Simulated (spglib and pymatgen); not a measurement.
# BaGdCuTe$_{3}$: one structure

This cell was written in a non-standard basis with a shifted origin.

```cif
data_Ba2Cu2Gd2Te6
_chemical_formula_sum 'Ba2 Cu2 Gd2 Te6'
_space_group_name_H-M_alt 'P 1'
_space_group_IT_number 1
_cell_length_a 13.95426
_cell_length_b 7.82212
_cell_length_c 11.55577
_cell_angle_alpha 90.000
_cell_angle_beta 34.094
_cell_angle_gamma 117.989
loop_
_space_group_symop_operation_xyz
  'x, y, z'
loop_
_atom_site_label
_atom_site_type_symbol
_atom_site_fract_x
_atom_site_fract_y
_atom_site_fract_z
_atom_site_occupancy
Ba1 Ba 0.84171 0.62641 0.68462 1
Ba2 Ba 0.34345 0.12467 0.68288 1
Cu1 Cu 0.55965 0.90847 0.96668 1
Cu2 Cu 0.62551 0.84261 0.40082 1
Gd1 Gd 0.09258 0.37554 0.68375 1
Gd2 Gd 0.09258 0.37554 0.18375 1
Te1 Te 0.16055 0.30757 0.36578 1
Te2 Te 0.02461 0.44351 0.00172 1
Te3 Te 0.72948 0.73864 0.48189 1
Te4 Te 0.72948 0.73864 0.11181 1
Te5 Te 0.45568 0.01244 0.88561 1
Te6 Te 0.45568 0.01244 0.25569 1
```

### Question
Reduce this cell to its standard setting and name the space group.

### Answer
Orthorhombic, point group mmm, Pearson symbol oS24; the primitive cell holds 12 atoms. Sites, in one of the equivalent choices of origin:

Space group Cmcm (No. 63); a = 4.4633 Å, b = 14.9941 Å, c = 11.5558 Å, α = β = γ = 90.00°

```
atom  site  symmetry       x       y       z
----  ----  --------  ------  ------  ------
Ba      4c       m2m  0.0000  0.2509  0.2500
Gd      4a     2/m..  0.0000  0.0000  0.0000
Cu      4c       m2m  0.0000  0.5329  0.2500
Te      8f       m..  0.0000  0.6369  0.0650
Te      4c       m2m  0.0000  0.0680  0.7500
```

Coordinates from mp-1095273 of the Materials Project (computed, not measured). Worked out with spglib and pymatgen to 0.01 Å.
